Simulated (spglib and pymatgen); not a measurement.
# Tl3V(SeS)2 in Fmm2

Space group Fmm2 (No. 42); a = 10.9929 Å, b = 11.0766 Å, c = 7.8080 Å, α = β = γ = 90.00°

| atom | site | symmetry | x | y | z |
|---|---|---|---|---|---|
| V | 4a | mm2 | 0.0000 | 0.0000 | 0.0059 |
| Tl | 8b | ..2 | 0.2500 | 0.2500 | 0.0054 |
| Tl | 4a | mm2 | 0.0000 | 0.0000 | 0.4953 |
| Se | 8c | m.. | 0.0000 | 0.3304 | 0.3314 |
| S | 8d | .m. | 0.1608 | 0.0000 | 0.1626 |

All Tl atoms are moved by 0.15 Å along [111], the rest is kept.

### Question
Give the symmetry of the changed crystal and its independent sites.

### Answer
Triclinic, point group 1 (order 1, from 4), Pearson symbol aP8. (No energy is implied.) Sites in one of the equivalent settings:

Space group P1 (No. 1); a = 6.7418 Å, b = 6.7418 Å, c = 6.7760 Å, α = 109.49°, β = 109.49°, γ = 109.23°

```
atom  site  symmetry       x       y       z
----  ----  --------  ------  ------  ------
V       1a         1  0.0059  0.0059  0.0000
Tl      1a         1  0.0140  0.4968  0.4828
Tl      1a         1  0.5140  0.9968  0.4828
Tl      1a         1  0.5039  0.4867  0.9828
Se      1a         1  0.0010  0.0010  0.3392
Se      1a         1  0.6618  0.6618  0.6608
S       1a         1  0.3234  0.0019  0.0000
S       1a         1  0.0019  0.3234  0.0000
```

Coordinates from mp-1216543 of the Materials Project (computed, not measured). Analysis: spglib and pymatgen, 0.01 Å.
